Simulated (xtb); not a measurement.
Input file for xtb: GFN2-xTB on C3H10O2 (a complex), monomers drawn apart or pushed together.

```
$ xtb mol.xyz --gfn 2 --sp --chrg 0 --uhf 0
15

O     -0.50999344    -0.24998942     0.81977079
H     -0.89635129     0.48937373     0.34103602
H     -0.84043481    -0.16947427     1.73175371
C      1.37389426    -1.09404968     5.39625882
C      0.46571255     0.07829319     5.73458470
C      1.03632668     1.41130656     5.29055834
O     -0.81333165    -0.05826819     5.07640049
H      2.33626758    -0.99073868     5.90139411
H      1.54620341    -1.14097286     4.31981886
H      0.93082240    -2.04001480     5.71841068
H      0.28866576     0.10479376     6.81656808
H      0.34431463     2.22045083     5.52577813
H      1.21555784     1.40398695     4.21416711
H      1.98186266     1.60513672     5.79870824
H     -1.20192832    -0.90306187     5.33031529
```

Program output:

```
[...]
           -------------------------------------------------
          |                Calculation Setup                |
           -------------------------------------------------



molecular fragmentation (1/2 indicates fragments):
111222222222222
# atoms in fragment 1/2:     3    12
 fragment masses (1/2) :       18.02       60.10
CMA distance (Bohr)    :   8.779
constraining FC (au)   :  0.0500

           -------------------------------------------------
          |                 G F N 2 - x T B                 |
           -------------------------------------------------

        Reference                      10.1021/acs.jctc.8b01176
      * Hamiltonian:
        H0-scaling (s, p, d)           1.850000    2.230000    2.230000
        zeta-weighting                 0.500000
      * Dispersion:
        s8                             2.700000
        a1                             0.520000
        a2                             5.000000
        s9                             5.000000
      * Repulsion:
        kExp                           1.500000    1.000000
        rExp                           1.000000
      * Coulomb:
        alpha                          2.000000
        third order                    shell-resolved
        anisotropic                    true
        a3                             3.000000
        a5                             4.000000
        cn-shift                       1.200000
        cn-exp                         4.000000
        max-rad                        5.000000


          ...................................................
          :                      SETUP                      :
          :.................................................:
          :  # basis functions                  30          :
          :  # atomic orbitals                  30          :
          :  # shells                           20          :
          :  # electrons                        34          :
          :  max. iterations                   250          :
          :  Hamiltonian                  GFN2-xTB          :
          :  restarted?                      false          :
          :  GBSA solvation                  false          :
          :  PC potential                    false          :
          :  electronic temp.          300.0000000     K    :
          :  accuracy                    1.0000000          :
          :  -> integral cutoff          0.2500000E+02      :
          :  -> integral neglect         0.1000000E-07      :
          :  -> SCF convergence          0.1000000E-05 Eh   :
          :  -> wf. convergence          0.1000000E-03 e    :
          :  Broyden damping             0.4000000          :
          :  net charge                          0          :
          :  unpaired electrons                  0          :
          ...................................................

 iter      E             dE          RMSdq      gap      omega  full diag
   1    -19.8074553 -0.198075E+02  0.344E+00   12.03       0.0  T
   2    -19.8316188 -0.241636E-01  0.192E+00   11.61       1.0  T
   3    -19.8322534 -0.634525E-03  0.702E-01   11.74       1.0  T
   4    -19.8329028 -0.649447E-03  0.153E-01   11.69       1.0  T
   5    -19.8329615 -0.587023E-04  0.717E-02   11.72       1.0  T
   6    -19.8329639 -0.240266E-05  0.149E-02   11.72       1.7  T
   7    -19.8329642 -0.273143E-06  0.307E-03   11.72       8.4  T
   8    -19.8329642 -0.844926E-08  0.139E-03   11.72      18.6  T
   9    -19.8329642 -0.746411E-09  0.210E-04   11.72     123.2  T
  10    -19.8329642 -0.619806E-10  0.852E-05   11.72     303.2  T

   *** convergence criteria satisfied after 10 iterations ***

         #    Occupation            Energy/Eh            Energy/eV
      -------------------------------------------------------------
         1        2.0000           -0.6826377             -18.5755
       ...           ...                  ...                  ...
        11        2.0000           -0.4773348             -12.9889
        12        2.0000           -0.4678177             -12.7300
        13        2.0000           -0.4633057             -12.6072
        14        2.0000           -0.4556759             -12.3996
        15        2.0000           -0.4425866             -12.0434
        16        2.0000           -0.4380673             -11.9204
        17        2.0000           -0.4103478             -11.1661 (HOMO)
        18                          0.0203962               0.5550 (LUMO)
        19                          0.0823844               2.2418
        20                          0.0966363               2.6296
        21                          0.1156522               3.1471
        22                          0.1398798               3.8063
       ...                                ...                  ...
        30                          0.2797972               7.6137
      -------------------------------------------------------------
                  HL-Gap            0.4307440 Eh           11.7211 eV
             Fermi-level           -0.1949758 Eh           -5.3056 eV

 SCC (total)                   0 d,  0 h,  0 min,  0.009 sec
 SCC setup                      ...        0 min,  0.000 sec (  1.516%)
 Dispersion                     ...        0 min,  0.000 sec (  0.881%)
 classical contributions        ...        0 min,  0.000 sec (  0.339%)
 integral evaluation            ...        0 min,  0.001 sec ( 11.518%)
 iterations                     ...        0 min,  0.005 sec ( 52.261%)
 molecular gradient             ...        0 min,  0.003 sec ( 32.266%)
 printout                       ...        0 min,  0.000 sec (  1.058%)

         :::::::::::::::::::::::::::::::::::::::::::::::::::::
         ::                     SUMMARY                     ::
         :::::::::::::::::::::::::::::::::::::::::::::::::::::
         :: total energy             -19.634271701582 Eh    ::
         :: gradient norm              0.028677876950 Eh/a0 ::
         :: HOMO-LUMO gap             11.721141673209 eV    ::
         ::.................................................::
         :: SCC energy               -19.832935504790 Eh    ::
         :: -> isotropic ES            0.059720827362 Eh    ::
         :: -> anisotropic ES          0.002922240154 Eh    ::
         :: -> anisotropic XC          0.003727236082 Eh    ::
         :: -> dispersion             -0.005557016095 Eh    ::
         :: repulsion energy           0.198663803208 Eh    ::
         :: add. restraining           0.000000000000 Eh    ::
         :: total charge              -0.000000000000 e     ::
         :::::::::::::::::::::::::::::::::::::::::::::::::::::

           -------------------------------------------------
          |                Property Printout                |
           -------------------------------------------------

    * Orbital Energies and Occupations

         #    Occupation            Energy/Eh            Energy/eV
      -------------------------------------------------------------
         1        2.0000           -0.6826377             -18.5755
       ...           ...                  ...                  ...
         5        2.0000           -0.5751854             -15.6516
         6        2.0000           -0.5575229             -15.1710
         7        2.0000           -0.5570215             -15.1573
         8        2.0000           -0.5219862             -14.2040
         9        2.0000           -0.5152837             -14.0216
        10        2.0000           -0.5045731             -13.7301
        11        2.0000           -0.4773348             -12.9889
        12        2.0000           -0.4678177             -12.7300
        13        2.0000           -0.4633057             -12.6072
        14        2.0000           -0.4556759             -12.3996
        15        2.0000           -0.4425866             -12.0434
        16        2.0000           -0.4380673             -11.9204
        17        2.0000           -0.4103478             -11.1661 (HOMO)
        18                          0.0203962               0.5550 (LUMO)
        19                          0.0823844               2.2418
        20                          0.0966363               2.6296
        21                          0.1156522               3.1471
        22                          0.1398798               3.8063
        23                          0.1565004               4.2586
        24                          0.1860310               5.0622
        25                          0.2028016               5.5185
        26                          0.2199531               5.9852
        27                          0.2379411               6.4747
        28                          0.2401679               6.5353
       ...                                ...                  ...
        30                          0.2797972               7.6137
      -------------------------------------------------------------
                  HL-Gap            0.4307440 Eh           11.7211 eV
             Fermi-level           -0.1949758 Eh           -5.3056 eV

     #   Z          covCN         q      C6AA      α(0)
     1   8 O        1.609    -0.567    24.415     6.669
     2   1 H        0.805     0.279     0.787     1.394
     3   1 H        0.804     0.288     0.758     1.368
     4   6 C        3.751    -0.118    22.832     6.814
     5   6 C        3.721     0.123    18.684     6.173
     6   6 C        3.752    -0.111    22.688     6.792
     7   8 O        1.652    -0.461    22.072     6.342
     8   1 H        0.924     0.040     2.451     2.448
     9   1 H        0.924     0.054     2.269     2.356
    10   1 H        0.924     0.034     2.525     2.485
    11   1 H        0.924     0.015     2.818     2.625
    12   1 H        0.924     0.052     2.294     2.369
    13   1 H        0.924     0.054     2.271     2.356
    14   1 H        0.924     0.039     2.467     2.456
    15   1 H        0.805     0.280     0.783     1.390

 Mol. C6AA /au·bohr⁶  :       1366.804514
 Mol. C8AA /au·bohr⁸  :      27104.964413
 Mol. α(0) /au        :         54.038153


Wiberg/Mayer (AO) data.
largest (>0.10) Wiberg bond orders for each atom

 ---------------------------------------------------------------------------
     #   Z sym  total        # sym  WBO       # sym  WBO       # sym  WBO
 ---------------------------------------------------------------------------
     1   8 O    1.839 --     2 H    0.922     3 H    0.917
     2   1 H    0.922 --     1 O    0.922
     3   1 H    0.917 --     1 O    0.917
     4   6 C    3.995 --     5 C    1.006    10 H    0.985     9 H    0.985
                             8 H    0.984
     5   6 C    3.954 --     6 C    1.011     4 C    1.006     7 O    0.969
                            11 H    0.965
     6   6 C    3.994 --     5 C    1.011    14 H    0.985    12 H    0.985
                            13 H    0.985
     7   8 O    1.940 --     5 C    0.969    15 H    0.907
     8   1 H    0.998 --     4 C    0.984
     9   1 H    0.997 --     4 C    0.985
    10   1 H    0.999 --     4 C    0.985
    11   1 H    1.000 --     5 C    0.965
    12   1 H    0.997 --     6 C    0.985
    13   1 H    0.997 --     6 C    0.985
    14   1 H    0.999 --     6 C    0.985
    15   1 H    0.921 --     7 O    0.907
 ---------------------------------------------------------------------------

Topologies differ in total number of bonds
Writing topology from bond orders to xtbtopo.mol

molecular dipole:
                 x           y           z       tot (Debye)
 q only:       -0.024       0.130       0.498
   full:       -0.160       0.110       0.743       1.951
molecular quadrupole (traceless):
                xx          xy          yy          xz          yz          zz
Note: The following floating-point exceptions are signalling: IEEE_UNDERFLOW_FLAG IEEE_DENORMAL
normal termination of xtb
 q only:       -2.469       0.808      -2.789       3.333      -4.200       5.258
  q+dip:       -4.538       0.908      -4.845       2.545      -7.048       9.383
   full:       -4.366       0.928      -4.679       2.758      -7.244       9.045


           -------------------------------------------------
          | TOTAL ENERGY              -19.634271701582 Eh   |
          | GRADIENT NORM               0.028677876950 Eh/α |
          | HOMO-LUMO GAP              11.721141673209 eV   |
           -------------------------------------------------

------------------------------------------------------------------------
------------------------------------------------------------------------
 total:
 SCF:
```

The run finished.

Cost: about 0.06 core-seconds (a rough figure).
